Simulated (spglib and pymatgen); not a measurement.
Space group Pnma (No. 62); a = 6.004 Å, b = 7.810 Å, c = 5.136 Å, α = 90.00°, β = 90.00°, γ = 90.00°

```tsv
atom	site	symmetry	x	y	z
Zn	4b	-1	0.0000	0.0000	0.5000
Se	4c	.m.	0.0284	0.2500	0.9847
O	8d	1	0.1889	0.0781	0.8664
O	4c	.m.	0.0783	0.2500	0.3199
```

Question: Describe the stacking of atomic layers parallel to (110) and the surface mesh of an ideal cut.

Answer: Surface mesh 5.136 Å × 9.851 Å, angle 90.0°, area 50.60 Å². The stacking repeats (up to a lateral shift) every 4.760 Å. Layers (atoms within 0.1 Å grouped), per mesh:

| layer | height (Å) | atoms | gap to next (Å) |
|---|---|---|---|
| 1 | 0.00 | Zn2 | 0.53 |
| 2 | 0.53 | O | 0.29 |
| 3 | 0.82 | O | 0.26 |
| 4 | 1.08 | Se O | 0.22 |
| 5 | 1.30 | O Se | 0.26 |
| 6 | 1.56 | O | 0.29 |
| 7 | 1.85 | O | 0.53 |
| 8 | 2.38 | Zn2 | 0.53 |
| 9 | 2.91 | O | 0.29 |
| 10 | 3.20 | O | 0.26 |
| 11 | 3.46 | Se O | 0.22 |
| 12 | 3.68 | O Se | 0.26 |
| 13 | 3.94 | O | 0.29 |
| 14 | 4.23 | O | 0.53 |

Coordinates from mp-4682 of the Materials Project (computed, not measured). By spglib and pymatgen, symprec 0.01 Å.
